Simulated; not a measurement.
Relaxation path of AlH3(NMe3) (multiplicity 3). Method: PBE0/def2-TZVP, unrestricted.

```xyz
17

Al     0.8815     1.2319     1.1571
H      2.3515     0.8560     0.8036
H      0.3068     2.5879     0.5353
H      0.2454     0.7910     2.5196
C      0.3678     0.1506    -1.4259
N     -0.0464    -0.0783    -0.0963
C     -1.4905     0.1083     0.0155
C      0.3059    -1.4106     0.3146
H     -0.1093    -0.5261    -2.1591
H      1.4383     0.0655    -1.5029
H      0.0677     1.1776    -1.7195
H     -1.7627    -0.0830     1.0981
H     -2.0800    -0.6266    -0.6273
H     -1.7717     1.1466    -0.2039
H     -0.1536    -2.2308    -0.2979
H      1.4241    -1.5516     0.2328
H      0.0253    -1.6082     1.3563
```
Charge 0, spin multiplicity 3.

Energy above the end point at the optimiser's evaluations (trial steps that it rejected included):

```
evaluation | kcal/mol
        1 | ############################## 78.12
        3 | ################## 47.62
        5 | ############### 38.90
        7 | ########## 26.57
        9 | ###### 15.65
       10 | #### 11.24
       12 | ## 5.82
       14 | # 3.38
       16 | # 1.56
       18 |  0.55
       20 |  0.26
       22 |  0.21
       24 |  0.20
       26 |  0.20
       28 |  0.20
       29 |  0.19
       31 |  0.19
       33 |  0.18
       35 |  0.17
       37 |  0.16
       39 |  0.14
       41 |  0.12
       43 |  0.10
       45 |  0.08
       47 |  0.05
       48 |  0.04
       50 |  0.01
       52 |  0.00
       54 |  0.00
       56 |  0.00
```

Distances along the way (Å):

| evaluation | H3–H11 | Al1–H3 | Al1–H4 | H3–H4 |
|---|---|---|---|---|
| 1 | 2.67 | 1.60 | 1.57 | 2.68 |
| 12 | 3.53 | 2.24 | 2.54 | 0.77 |
| 23 | 4.69 | 3.50 | 4.20 | 0.75 |
| 34 | 4.27 | 3.60 | 4.28 | 0.75 |
| 45 | 3.27 | 3.82 | 4.52 | 0.75 |
| 56 | 2.75 | 3.80 | 4.50 | 0.75 |

Outcome: it ends as a complex of C3H10AlN + H2 (closest contact H3···H11 2.8 Å); minimum of the loosely bound pieces (C1). Which piece holds the spin is not read from the run. Distances between the pieces and their soft modes are only loosely converged. At this level the state lies 71.3 kcal/mol above the end found at multiplicity 1. <S²> = 2.00.
